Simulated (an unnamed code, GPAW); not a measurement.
**How Fe2SbAs (model structure) absorbs and reflects light**

Aim: the dielectric function of Fe2SbAs (model structure), and the optical constants that follow from it. The cell was made here by substitution or stacking, whether or not such a phase is known. It was built so: 1 of the 2 Sb atoms of the cell replaced by As in the P6_3/mmc structure of FeSb. The cell is first relaxed with the unnamed code.

Main program and level: GPAW 26.7.0; DFT, revPBE, plane-wave PAW (GPAW data sets), scalar-relativistic, RPA, optical limit.

Report form: the programs' logs are mostly left out.

### Step 1. Starting point

It takes space group P-6m2 (No. 187, hexagonal). Conventional cell: a = 3.925 Å, b = 3.925 Å, c = 4.960 Å, α = 90.00°, β = 90.00°, γ = 120.00°. Sb has 6 Fe at 2.58 Å and 6 As at 3.36 Å nearest. Nearest to As lie 6 Fe at 2.58 Å and 6 Sb at 3.36 Å. Fe has 2 Fe at 2.48 Å and 3 As at 2.58 Å and 3 Sb at 2.58 Å nearest. 1 of the 2 Sb atoms of the cell replaced by As in the P6_3/mmc structure of FeSb. Farther neighbours are not listed.

### Step 2. Relaxation

Spectra hang on bond lengths, so the cell is first brought to its minimum.

This step: DFT, revPBE, plane-wave PAW, default files, scalar-relativistic, relaxation (unnamed code).

input.yaml

```yaml
crystal:
  lattice:
    - [3.92516605, 0.0, 0.0]
    - [-1.96258303, 3.39929351, 0.0]
    - [0.0, 0.0, 4.959631]
  atoms:
    - { symbol: Sb, position: [0.33333333, 0.66666667, 0.25] }
    - { symbol: As, position: [0.66666667, 0.33333333, 0.75] }
    - { symbol: Fe, position: [0.0, 0.0, 0.5], spin: 3.0 }
    - { symbol: Fe, position: [0.0, 0.0, 0.0], spin: 3.0 }
magnetization:
  spin_polarized: true
kpoints:
  mp_grid: { grid: [7, 7, 5] }
scf:
  occupations: { method: fermi_dirac, width: 0.05 }
hamiltonian:
  xc: revpbe
output:
  forces: true
  stress: true
  write_density: true
  write_potential: true
  elf: true
  volumetric_format: npy
relax:
  f_tol: 0.02
  max_steps: 50
  cell: {}
```

Run with:

```
dft run input.yaml --threads 1 --pin off --max-ram 4096MiB --backend cpu --events-out ev --progress --plain --runs-dir out
```

It took 86 s on 1 thread of Arm Neoverse V2, shared host; peak memory 0.42 GiB.

The steps of the relaxation:

```
step  energy less that of the first step (eV)  largest force component (eV/Å)  pressure (GPa)  volume (Å³)
   1                                   0.0000                          0.8764           -0.19        66.18
   2                                  -0.0372                          0.5272           -0.28        66.07
   3                                  -0.0623                          0.0020            0.09        65.67
   4                                  -0.0626                          0.0120           -0.13        65.77
   5                                  -0.0627                          0.0002           -0.01        65.69
  6*                                  -0.0625                          0.0002           -0.01        65.69
```

Relaxation steps marked * repeat the geometry before them on a plane-wave basis chosen anew for their cell, so energy and pressure can jump there.

Forces are held to the 12 operations that the run works with; a distortion that breaks them can't arise in this run.

```
conventional cell, symmetrised  before  after  change
                         a (Å)   3.925  3.891  -0.9 %
                         b (Å)   3.925  3.891  -0.9 %
                         c (Å)   4.960  5.011  +1.0 %
              volume (Å³/atom)   16.54  16.42  -0.7 %
```

The atoms that moved most (Å, as changes of fractional coordinates times the final cell):

```
atom     dx     dy      dz  length
 Fe3  0.000  0.000   0.073   0.073
 Fe4  0.000  0.000  -0.073   0.073
```

Final coordinates:

```xyz
4
Lattice="3.8905 0.0000 0.0000 -1.9453 3.3693 0.0000 0.0000 0.0000 5.0111" Properties=species:S:1:pos:R:3 pbc="T T T"
Sb    0.0000    2.2462    1.2528
As    1.9453    1.1231    3.7583
Fe    0.0000    0.0000    2.5782
Fe    0.0000    0.0000   -0.0727
```

The relaxation ends with a largest force component of 1.8e-4 eV/Å and a pressure of -0.01 GPa.

### Step 3. Ground state

First the ground state: is it a metal or has it a gap?

This step: DFT, revPBE, plane-wave PAW (GPAW data sets), scalar-relativistic, ground state (GPAW 26.7.0).

gs.py

```python
from ase import Atoms
from ase.dft.bandgap import bandgap
from gpaw import GPAW, PW, FermiDirac

atoms = Atoms(['Sb', 'As', 'Fe', 'Fe'],
              cell=[[3.89051092, 0.00000000, 0.00000000],
                    [-1.94525546, 3.36928129, 0.00000000],
                    [0.00000000, 0.00000000, 5.01110101]],
              scaled_positions=[[0.33333333, 0.66666667, 0.25000000],
                                [0.66666667, 0.33333333, 0.75000000],
                                [1.00000000, 1.00000000, 0.51449933],
                                [0.00000000, 0.00000000, 0.98550067]],
              pbc=[True, True, True])
atoms.set_initial_magnetic_moments([0.0, 0.0, 3.0, 3.0])
atoms.calc = GPAW(mode=PW(400), xc='revPBE', kpts={'size': (7, 7, 5), 'gamma': True},
                  occupations=FermiDirac(0.05), maxiter=150, txt='gs.txt')
print('energy (eV)', atoms.get_potential_energy())
print('Fermi level (eV)', atoms.calc.get_fermi_level())
print('valence electrons', atoms.calc.get_number_of_electrons())
print('gap (eV)', bandgap(atoms.calc, output=None)[0])
print('direct gap (eV)', bandgap(atoms.calc, direct=True, output=None)[0])
print('moments', atoms.get_magnetic_moments().round(3).tolist())
atoms.calc.write('gs.gpw')
```

Run with:

```
OMP_NUM_THREADS=1 python gs.py
```

Numbers from this step:

- energy: -25.27 eV
- Fermi energy: 9.311 eV
- electrons: 36
- site moments: -0.082, -0.043, 1.591, 1.592 μB

There are states at the Fermi level within the smearing, so the occupations stay smeared and the carriers get a Drude term.

### Step 4. Bands for the response

At the fixed density, many empty bands are solved on the mesh of the response, since the spectrum sums over them.

This step: DFT, revPBE, plane-wave PAW (GPAW data sets), scalar-relativistic, bands at fixed density (GPAW 26.7.0).

nscf.py

```python
from ase.dft.bandgap import bandgap
from gpaw import GPAW, FermiDirac

calc = GPAW('gs.gpw').fixed_density(kpts={'size': (10, 10, 8), 'gamma': True}, nbands=57, convergence={'bands': 51},
                                    occupations=FermiDirac(0.05), txt='nscf.txt')
print('gap (eV)', bandgap(calc, output=None)[0])
print('direct gap (eV)', bandgap(calc, direct=True, output=None)[0])
print('top band over the Fermi level (eV)', min(calc.get_eigenvalues(kpt=k)[50] for k in range(len(calc.get_ibz_k_points()))) - calc.get_fermi_level())
calc.write('full.gpw', mode='all')
```

Run with:

```
OMP_NUM_THREADS=1 python nscf.py
```

### Step 5. Dielectric function, RPA

Local fields let the induced charge screen the field inside the cell, which as a rule lowers ε, most along directions where the density is uneven.

This step: DFT, revPBE, plane-wave PAW (GPAW data sets), scalar-relativistic, RPA, optical limit (GPAW 26.7.0).

df.py

```python
from gpaw.response.df import DielectricFunction

df = DielectricFunction('full.gpw', frequencies={'type': 'nonlinear', 'domega0': 0.03, 'omega2': 8},
                        ecut=50,
                        eta=0.15,
                        nbands=51,
                        rate=0.2,
                        txt='df.txt')
for direction in ['x', 'z']:
    df.get_dielectric_function(xc='RPA', direction=direction, filename=f'df_{direction}.csv')
```

Run with:

```
OMP_NUM_THREADS=1 python df.py
```

Some rows of df_x.csv (energy; Re and Im without local fields; Re and Im with them):

```text
0.000000, 636.610529, 0.000000, 636.257431, 0.000000
0.555532, -17.344486, 89.947876, -17.446590, 89.711834
1.143969, -5.145769, 30.208893, -5.150438, 30.135639
1.768324, -0.095645, 18.388085, -0.180120, 18.442714
2.431988, 3.088469, 14.609717, 2.933780, 14.557936
3.138794, 2.519206, 15.880719, 2.517783, 15.722644
3.893091, -2.623673, 14.849567, -2.465416, 15.003547
4.699832, -4.917079, 9.921315, -5.126489, 10.255165
5.564682, -3.439713, 6.470220, -3.847749, 6.445059
6.494155, -2.371723, 4.274099, -2.715812, 4.124029
7.495775, -0.688867, 4.439034, -0.956857, 4.043155
8.578281, -1.533805, 4.637301, -1.470323, 4.164686
9.751884, -2.289451, 3.015678, -2.168118, 2.857161
11.028587, -1.822471, 1.996921, -1.682924, 1.861855
12.422601, -1.416242, 1.310545, -1.266260, 1.269597
13.950874, -0.891448, 0.906755, -0.754103, 0.931956
15.633783, -0.550221, 0.621185, -0.511622, 0.661482
17.496047, -0.218617, 0.460483, -0.191141, 0.455293
19.567954, -0.024574, 0.317590, -0.004158, 0.322699
```

Sum at mesh points, not converged in k. Table of Im ε by photon energy; read off at these points:

```
photon energy (eV)  E ∥ x  E ∥ z
              1.00   33.3   45.1
              1.50   21.1   18.2
              2.00   16.4   11.1
              2.50   14.4   9.60
              3.00   15.8   12.9
              3.30   15.8   15.7
              3.50   15.2   14.8
              3.72   16.6   15.5
              4.00   14.1   14.5
              4.50   11.9   14.1
              5.00   8.22   10.6
              5.50   6.56   8.28
              6.00   5.19   4.90
              6.50   4.12   4.20
              7.00   3.42   5.07
              7.50   4.04   5.51
              8.00   4.55   4.65
              8.50   4.21   3.77
              9.00   4.30   2.81
              9.50   3.22   2.35
             10.00   2.64   2.18
             10.50   2.37   2.22
             11.00   1.87   2.12
             11.50   1.67   1.95
             12.00   1.47   1.69
             12.50   1.24   1.42
             13.00   1.06   1.15
             13.50   1.02   1.10
             14.00  0.934  0.999
             14.50  0.879  0.933
             15.00  0.748  0.867
             15.50  0.689  0.759
             16.00  0.625  0.690
             16.50  0.573  0.671
             17.00  0.484  0.660
             17.50  0.455  0.554
             18.00  0.440  0.481
             18.50  0.423  0.450
             19.00  0.379  0.394
             19.50  0.328  0.388
```

Values under 1 per cm are given as 1; sum at mesh points, not converged in k. Absorption coefficient against photon energy:

```
photon energy (eV)  E ∥ x (1/cm)  E ∥ z (1/cm)
              1.01         4.7e5         5.0e5
              1.99         5.6e5         4.6e5
              3.02         7.8e5         5.8e5
              3.98         1.2e6         1.1e6
              4.98         1.4e6         1.4e6
              6.02         1.3e6         1.3e6
              6.99         1.2e6         1.3e6
              8.03         1.4e6         1.5e6
              9.02         1.7e6         1.6e6
             10.03         1.7e6         1.5e6
             11.03         1.6e6         1.5e6
             12.02         1.6e6         1.6e6
             13.00         1.5e6         1.5e6
             14.04         1.4e6         1.4e6
             14.96         1.4e6         1.4e6
             16.03         1.3e6         1.2e6
             16.96         1.1e6         1.2e6
             18.05         9.9e5         1.1e6
             18.97         9.1e5         9.6e5
```

Sum at mesh points, not converged in k. The Im ε, E ∥ x by photon energy; read off at these points:

```
photon energy (eV)  without local fields  with local fields
               1.0                  33.4               33.3
               2.0                  16.4               16.4
               3.0                  16.0               15.8
               3.7                  16.6               16.6
               4.0                  13.9               14.1
               5.0                  8.00               8.22
               6.0                  5.27               5.19
               7.0                  3.66               3.42
               8.0                  5.09               4.55
               8.1                  5.22               4.68
               9.0                  4.66               4.30
              10.0                  2.83               2.64
              11.0                  2.00               1.87
              12.0                  1.53               1.47
              13.0                  1.11               1.06
              14.0                 0.908              0.934
              15.0                 0.696              0.748
              16.0                 0.603              0.625
              17.0                 0.475              0.484
              18.0                 0.448              0.440
              19.0                 0.371              0.379
```

Sum at mesh points, not converged in k. Reflectivity at normal incidence against photon energy; read off at these points:

```
photon energy (eV)  E ∥ x (%)  E ∥ z (%)
              1.00       66.3       66.8
              1.50       56.0       60.5
              2.00       49.4       42.5
              2.50       44.9       35.8
              3.00       46.9       40.7
              3.50       47.8       44.9
              4.00       51.8       47.5
              4.50       55.1       51.9
              4.75       55.7       52.4
              5.00       54.7       53.1
              5.50       51.7       54.6
              5.66       52.2       56.7
              6.00       49.2       49.8
              6.50       47.5       42.4
              7.00       38.5       36.9
              7.50       34.2       41.0
              8.00       34.1       41.0
              8.50       38.2       50.1
              9.00       42.4       48.6
              9.50       46.2       45.1
             10.00       47.0       42.3
             10.50       45.4       37.6
             10.81       47.9       37.3
             11.00       46.6       38.9
             11.50       47.1       39.6
             12.00       45.2       41.1
             12.50       46.4       42.6
             13.00       44.1       41.7
             13.50       41.4       39.7
             14.00       39.6       37.0
             14.50       39.0       36.8
             15.00       41.2       36.0
             15.50       38.9       35.0
             16.00       37.7       33.5
             16.50       35.6       30.8
             17.00       35.9       29.4
             17.50       31.5       32.6
             18.00       28.8       31.1
             18.50       27.8       27.8
             19.00       26.3       27.4
             19.50       25.3       22.0
```

Sum at mesh points, not converged in k. Loss function −Im 1/ε at q → 0 against energy loss; read off at these points:

```
energy loss (eV)   E ∥ x   E ∥ z
             1.0  0.0281  0.0221
             1.5  0.0471  0.0483
             2.0  0.0608  0.0899
             2.5  0.0661  0.0866
             3.0  0.0609  0.0531
             3.5  0.0651  0.0634
             4.0  0.0690  0.0689
             4.5  0.0724  0.0687
             5.0  0.0910  0.0819
             5.5   0.113  0.0909
             6.0   0.140   0.143
             6.5   0.170   0.193
             7.0   0.244   0.188
             7.5   0.234   0.165
             8.0   0.213   0.186
             8.5   0.212   0.166
             9.0   0.189   0.208
             9.5   0.206   0.262
            10.0   0.228   0.302
            10.5   0.259   0.341
            11.0   0.293   0.341
            11.5   0.312   0.355
            12.0   0.367   0.378
            12.5   0.400   0.412
            13.0   0.497   0.507
            13.5   0.567   0.562
            14.0   0.655   0.672
            14.5   0.710   0.722
            15.0   0.767   0.795
            15.5   0.909   0.941
            16.0    1.06    1.09
            16.5    1.25    1.22
            17.0    1.51    1.29
            17.5    1.87    1.43
            18.0    2.08    1.77
            18.5    2.22    2.07
            19.0    2.58    2.43
            19.5    3.04    2.58
```

Optical constants at common wavelengths, from n + ik = √ε:

```
wavelength (nm)   n x    k x  R (%) x   1/α x   n z    k z  R (%) z   1/α z
           1550  4.08  5.933     73.2   21 nm  5.08  4.922     66.8   25 nm
           1064  3.54  4.199     63.0   20 nm  3.76  4.898     67.8   17 nm
            800  3.13  3.305     55.3   19 nm  2.47  3.442     58.6   18 nm
            405  3.06  2.572     47.0   13 nm  3.51  1.986     42.2   16 nm
            365  2.90  2.674     48.1   11 nm  3.17  2.424     45.5   12 nm
            308  2.42  2.881     51.6  8.5 nm  2.74  2.613     47.3  9.4 nm
            193  1.07  2.015     48.7  7.6 nm  1.13  1.918     45.1  8.0 nm
```

A polished face would reflect 43 % of daylight and look light grey (CIE x = 0.324, y = 0.333 under D65).

### Step 6. Summary of results

**Reading.** At this level (revPBE, RPA) Fe2SbAs is a metal. The mesh is too coarse to trust the carriers' weight, the reflectivity or the colour to better than tens of per cent. The cell shrank by 0.7 % in volume. A polished face would reflect 43 % of daylight and look light grey (CIE x = 0.324, y = 0.333 under D65). The carriers' damping of 0.2 eV is typed, not computed; it shapes the response at the lowest energies. Spin-orbit coupling is left out although heavy atoms are present. The magnetic state comes from one start and need not be the lowest. In this version of GPAW the matrix elements of the optical limit are incomplete, which can lower ε − 1 by up to a tenth where first-row anions or d states rule, and shift it by more in d metals. GPAW's carrier term has the form −ωp²/(ω + i·rate)², which damps like twice the rate and fails at low energy, so the curves leave the lowest energies out. The sum runs over mesh points 0.19 Å⁻¹ apart with no interpolation, so peaks are partly noise of the mesh, and the Drude plasma energy, a sum over the Fermi surface, isn't converged.

[Machine, clock and banner lines and Python warnings are left out of the logs.]

[Logs are printed without paths, hosts, clocks, repeated set-up lines and the standing remarks that a program may print on its own settings, such as how far it seeks lower states.]

[Hosts, paths, dates, database ids (printed as entryN), source tags and the programs' standing remarks are cut or masked in the printed files.]
